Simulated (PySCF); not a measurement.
Gas-phase reaction: 4 GeH3 + 2 HF = 3 GeH4 + GeH2F2

Computed with PySCF and rigid-rotor harmonic-oscillator thermochemistry at 1 bar. † marks an energy on the PBE0/def2-TZVP geometry and frequencies. CCSD(T) freezes the core. Open shells (unrestricted): GeH3 (multiplicity 2); the rest are closed-shell singlets. B3LYP is the form with VWN-RPA correlation. Ge: all electrons, no relativistic terms. GeH3, GeH2F2: computed as isolated molecules; such fragments, hydroxides, amides, oligomers or adducts are transient or little studied in the gas. CCSD(T) isn't extrapolated to the basis-set limit; its ΔH°(298 K) is -655.9 kJ in def2-SVP and -660.9 kJ in def2-TZVPP. The harmonic model lacks anharmonicity and excited electronic states, which grow with temperature; levels with a mode under 35 cm⁻¹ are left out.

ΔH° and ΔS° at 298 K: B3LYP/def2-TZVP† -648 kJ, -337 J/K; BLYP/def2-TZVP† -636 kJ, -337 J/K; CCSD(T)/def2-SVP† -656 kJ, -337 J/K; CCSD(T)/def2-TZVPP† -661 kJ, -337 J/K.

Question: With the heat capacities included, give log10 K (1 bar) at 500, 600, 1800, 2000, 2500 K from B3LYP/def2-TZVP†, BLYP/def2-TZVP†, CCSD(T)/def2-SVP†, CCSD(T)/def2-TZVPP†.

Answer: 
```json
[
 {"T (K)": "500", "B3LYP/def2-TZVP†": "50.0", "BLYP/def2-TZVP†": "48.7", "CCSD(T)/def2-SVP†": "50.8", "CCSD(T)/def2-TZVPP†": "51.3"},
 {"T (K)": "600", "B3LYP/def2-TZVP†": "38.6", "BLYP/def2-TZVP†": "37.6", "CCSD(T)/def2-SVP†": "39.3", "CCSD(T)/def2-TZVPP†": "39.8"},
 {"T (K)": "1800", "B3LYP/def2-TZVP†": "1.2", "BLYP/def2-TZVP†": "0.9", "CCSD(T)/def2-SVP†": "1.5", "CCSD(T)/def2-TZVPP†": "1.6"},
 {"T (K)": "2000", "B3LYP/def2-TZVP†": "-0.6", "BLYP/def2-TZVP†": "-0.9", "CCSD(T)/def2-SVP†": "-0.4", "CCSD(T)/def2-TZVPP†": "-0.2"},
 {"T (K)": "2500", "B3LYP/def2-TZVP†": "-3.8", "BLYP/def2-TZVP†": "-4.0", "CCSD(T)/def2-SVP†": "-3.6", "CCSD(T)/def2-TZVPP†": "-3.5"}
]
```
